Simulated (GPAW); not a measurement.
# Full monolayers on Ni(100): dipole and work function

One adsorbate to each surface atom of Ni(100). How do the overlayers move the work function, and does the slab's dipole account for it?

How it was computed: GPAW 26.7.0, plane waves with PAW setups, PBE; 4 layers of Ni at the tabulated lattice constant, the lower ones held, adsorbate and upper ones relaxed in a 1×1 cell of 6.195 Å², a dipole layer in the vacuum. The dipole counts positive along the outward normal of the covered face; e/ε0 = 180.95 V Å.

The runs, one held back:

| adsorbate | height (Å) | dipole (e Å) | bare face (eV) | covered face (eV) |
| --- | --- | --- | --- | --- |
| O | 0.73 | −0.0353 | 4.93 | 5.95 |
| H | 1.03 | −0.0199 | 4.95 | 5.53 |
| C | 0.52 | −0.0078 | 4.99 | 5.22 |
| Cl | 2.24 | 0.0110 | 4.94 | 4.62 |
| S | 1.62 | 0.0184 | 4.96 | 4.43 |
| Si | 2.26 | 0.0185 | 4.94 | 4.40 |
| OH | 1.79 | 0.0867 | 4.97 | 2.41 |
| Li | 1.80 | 0.0519 | 4.94 | ? |

Q: What is the work function of the face covered with Li?

Worked answer. A layer of dipoles p on area A makes a potential step of −e p/(ε0 A), so the covered face lies below the bare one by 180.95 × 0.0519 / 6.195 = 1.52 eV, which gives 4.94 − 1.52 = 3.42 eV; the run gives 3.42 eV. Over the whole set the covered face runs from 5.95 eV (O) to 2.41 eV (OH), while the bare lower face stays between 4.93 and 4.99 eV. Among the 7 single atoms electronegativity alone doesn't order the step (r = 0.74); OH stands apart, since a molecule brings its own dipole. The agreement is built in: with a dipole layer the step equals the dipole term up to numerical noise, so it checks the arithmetic, not the physics. Cl and S move the work function against the sign that electronegativity suggests: at a full monolayer the height of the layer and the charge pushed back into the metal count as much as the charge that the atom draws.

**Limits.** One starting site was tried for each adsorbate, and a full monolayer is often more than a real surface holds. 4 layers are thin, so the bare face feels the overlayer. Spin-polarised runs started from parallel moments; another order may lie lower.

Measured cost of this study's runs, whether or not they are used above (GPAW, PBE, spin-polarised, k-mesh 13×13), on shared hosts:

| run | formula | atoms | cutoff | hardware | runs | wall time |
| --- | --- | --- | --- | --- | --- | --- |
| relaxation | SiNi4; LiNi4 | 5 | 400 eV | 1 thread of Arm Neoverse V2 | 2 | 89 min to 1.5 h each |
| whole script | SiNi4; LiNi4 | 5 | 400 eV | 1 thread of Arm Neoverse V2 | 2 | 8.6 to 14 min each |
| relaxation | Ni4O; Ni4H | 5 | 500 eV | 1 thread of Arm Neoverse N1 | 2 | 3 to 3.6 h each |
| whole script | Ni4O; Ni4H | 5 | 500 eV | 1 thread of Arm Neoverse N1 | 2 | 20 to 24 min each |
| relaxation | Ni4HO; Ni4S; Ni4Cl | 5 to 6 | 400 eV to 500 eV | 1 thread of Arm Neoverse V1 | 3 | 60 min to 1.8 h each |
| whole script | Ni4HO; Ni4S; Ni4Cl | 5 to 6 | 400 eV to 500 eV | 1 thread of Arm Neoverse V1 | 3 | 6.1 to 15 min each |
| relaxation | Ni4C | 5 | 500 eV | 1 thread of Intel Xeon 6975P-C (Granite Rapids) | 1 | 1.6 h |
| whole script | Ni4C | 5 | 500 eV | 1 thread of Intel Xeon 6975P-C (Granite Rapids) | 1 | 5.3 min |
